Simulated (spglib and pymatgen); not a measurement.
## Al5Rh2: one structure

Space group P6₃/mmc (No. 194); a = b = 7.8988 Å, c = 7.8292 Å, α = β = 90.00°, γ = 120.00°

| atom | site | symmetry | x | y | z |
|---|---|---|---|---|---|
| Al | 2a | -3m. | 0.0000 | 0.0000 | 0.0000 |
| Al | 6h | mm2 | 0.0564 | 0.5282 | 0.2500 |
| Al | 12k | .m. | 0.3838 | 0.1919 | 0.0598 |
| Rh | 2d | -6m2 | 0.6667 | 0.3333 | 0.2500 |
| Rh | 6h | mm2 | 0.1297 | 0.2595 | 0.2500 |

Task: Which reflections appear in the electron diffraction pattern down [112]?

Result: one of each Friedel pair, out to 0.72 1/Å (kinematic intensities, thin crystal, no double diffraction; above 0.5 % of the strongest):

```json
[
 {"hkl": "1 -1 0", "g (1/Å)": "0.146", "d (Å)": "6.841", "I (%)": "22"},
 {"hkl": "2 -2 0", "g (1/Å)": "0.292", "d (Å)": "3.420", "I (%)": "33"},
 {"hkl": "2 0 -1", "g (1/Å)": "0.319", "d (Å)": "3.134", "I (%)": "100"},
 {"hkl": "0 2 -1", "g (1/Å)": "0.319", "d (Å)": "3.134", "I (%)": "100"},
 {"hkl": "3 -3 0", "g (1/Å)": "0.439", "d (Å)": "2.280", "I (%)": "30"},
 {"hkl": "2 2 -2", "g (1/Å)": "0.567", "d (Å)": "1.763", "I (%)": "23"},
 {"hkl": "4 -4 0", "g (1/Å)": "0.585", "d (Å)": "1.710", "I (%)": "11"},
 {"hkl": "3 1 -2", "g (1/Å)": "0.586", "d (Å)": "1.707", "I (%)": "2.3"},
 {"hkl": "1 3 -2", "g (1/Å)": "0.586", "d (Å)": "1.707", "I (%)": "2.3"},
 {"hkl": "4 0 -2", "g (1/Å)": "0.638", "d (Å)": "1.567", "I (%)": "5.9"},
 {"hkl": "0 4 -2", "g (1/Å)": "0.638", "d (Å)": "1.567", "I (%)": "5.9"},
 {"hkl": "5 -3 -1", "g (1/Å)": "0.650", "d (Å)": "1.539", "I (%)": "3.4"},
 {"hkl": "3 -5 1", "g (1/Å)": "0.650", "d (Å)": "1.539", "I (%)": "3.4"},
 {"hkl": "5 -1 -2", "g (1/Å)": "0.717", "d (Å)": "1.395", "I (%)": "2.6"},
 {"hkl": "1 -5 2", "g (1/Å)": "0.717", "d (Å)": "1.395", "I (%)": "2.6"}
]
```

Structure: Materials Project mp-1791, relaxed with DFT. By spglib and pymatgen, symprec 0.01 Å.
